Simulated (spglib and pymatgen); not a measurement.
Film: GdTl3, Pm-3m (No. 221), a = b = c = 4.7477 Å, α = β = γ = 90.00°.

Substrate: CaF2, Fm-3m (No. 225), a = b = c = 5.5160 Å, α = β = γ = 90.00°; face (110).

**Question.** Find a small coincidence cell for low-index faces of GdTl3 on CaF2 (110), and its misfit.

**Answer.** Several could match; the one computed here: lattice matching after Zur and McGill, cells up to 250 Å², about 3 % in length and 1 % in angle, strain as put on the film; geometry alone, chemistry at the interface ignored.

```json
[
 {"film face": "(001)", "film meshes": "none", "substrate meshes": "–", "area (Å²)": "–", "side 1 (Å)": "–", "side 2 (Å)": "–", "angle (°)": "–", "strain 1 (%)": "–", "strain 2 (%)": "–"},
 {"film face": "(110)", "film meshes": "2", "substrate meshes": "3", "area (Å²)": "64.5", "side 1 (Å)": "6.76", "side 2 (Å)": "9.55", "angle (°)": "90.0", "strain 1 (%)": "+0.6", "strain 2 (%)": "+0.6"},
 {"film face": "(111)", "film meshes": "none", "substrate meshes": "–", "area (Å²)": "–", "side 1 (Å)": "–", "side 2 (Å)": "–", "angle (°)": "–", "strain 1 (%)": "–", "strain 2 (%)": "–"},
 {"film face": "(211)", "film meshes": "none", "substrate meshes": "–", "area (Å²)": "–", "side 1 (Å)": "–", "side 2 (Å)": "–", "angle (°)": "–", "strain 1 (%)": "–", "strain 2 (%)": "–"}
]
```

CaF2: Coordinates from mp-2741 of the Materials Project (computed, not measured).

Structure: Materials Project mp-20503, relaxed with DFT. By spglib and pymatgen, symprec 0.01 Å.
